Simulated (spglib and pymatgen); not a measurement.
Space group I4/mcm (No. 140); a = 12.636 Å, b = 12.636 Å, c = 6.394 Å, α = 90.00°, β = 90.00°, γ = 90.00°

| atom | site | symmetry | x | y | z |
|---|---|---|---|---|---|
| Pr | 16k | m.. | 0.2156 | 0.0826 | 0.0000 |
| Pr | 4b | -42m | 0.0000 | 0.5000 | 0.2500 |
| Sn | 8h | m.2m | 0.1599 | 0.3401 | 0.0000 |
| Sn | 4a | 422 | 0.0000 | 0.0000 | 0.2500 |

Task: List all atoms of the conventional cell.

Result: 32 atoms, in fractional coordinates:

| atom | x | y | z |
|---|---|---|---|
| Pr | 0.0826 | 0.2156 | 0.5000 |
| Pr | 0.0826 | 0.7844 | 0.0000 |
| Pr | 0.2156 | 0.0826 | 0.0000 |
| Pr | 0.2156 | 0.9174 | 0.5000 |
| Pr | 0.2844 | 0.4174 | 0.5000 |
| Pr | 0.2844 | 0.5826 | 0.0000 |
| Pr | 0.4174 | 0.2844 | 0.0000 |
| Pr | 0.4174 | 0.7156 | 0.5000 |
| Pr | 0.5826 | 0.2844 | 0.5000 |
| Pr | 0.5826 | 0.7156 | 0.0000 |
| Pr | 0.7156 | 0.4174 | 0.0000 |
| Pr | 0.7156 | 0.5826 | 0.5000 |
| Pr | 0.7844 | 0.0826 | 0.5000 |
| Pr | 0.7844 | 0.9174 | 0.0000 |
| Pr | 0.9174 | 0.2156 | 0.0000 |
| Pr | 0.9174 | 0.7844 | 0.5000 |
| Pr | 0.0000 | 0.5000 | 0.2500 |
| Pr | 0.0000 | 0.5000 | 0.7500 |
| Pr | 0.5000 | 0.0000 | 0.2500 |
| Pr | 0.5000 | 0.0000 | 0.7500 |
| Sn | 0.1599 | 0.3401 | 0.0000 |
| Sn | 0.1599 | 0.6599 | 0.5000 |
| Sn | 0.3401 | 0.1599 | 0.5000 |
| Sn | 0.3401 | 0.8401 | 0.0000 |
| Sn | 0.6599 | 0.1599 | 0.0000 |
| Sn | 0.6599 | 0.8401 | 0.5000 |
| Sn | 0.8401 | 0.3401 | 0.5000 |
| Sn | 0.8401 | 0.6599 | 0.0000 |
| Sn | 0.0000 | 0.0000 | 0.2500 |
| Sn | 0.0000 | 0.0000 | 0.7500 |
| Sn | 0.5000 | 0.5000 | 0.2500 |
| Sn | 0.5000 | 0.5000 | 0.7500 |

Structure: Materials Project mp-570696, relaxed with DFT. Worked out with spglib and pymatgen to 0.01 Å.
